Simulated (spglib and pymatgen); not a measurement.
Sr$_{2}$TaN$_{3}$: monoclinic, a = 6.0225 Å, b = 11.2899 Å, c = 12.6189 Å, α = 90.00°, β = 92.28°, γ = 90.00°.

Give the spacings of the planes (013) and (-1 -1 3) and the angle between them.

d(013) = 3.939 Å, d(-1 -1 3) = 3.354 Å, angle between normals 51.4°; both lie in the zone [6 -3 1].

Give the spacings of the planes (-2 3 0) and (-1 -1 3) and the angle between them.

d(-2 3 0) = 2.350 Å, d(-1 -1 3) = 3.354 Å, angle between normals 77.0°; both lie in the zone [965].

Compute d for (3 0 -2) and (-1 2 0) and their interplanar angle.

d(3 0 -2) = 1.934 Å, d(-1 2 0) = 4.117 Å, angle between normals 130.6°; both lie in the zone [213].

Structure: Materials Project mp-17518, relaxed with DFT. Analysis: spglib and pymatgen, 0.01 Å.
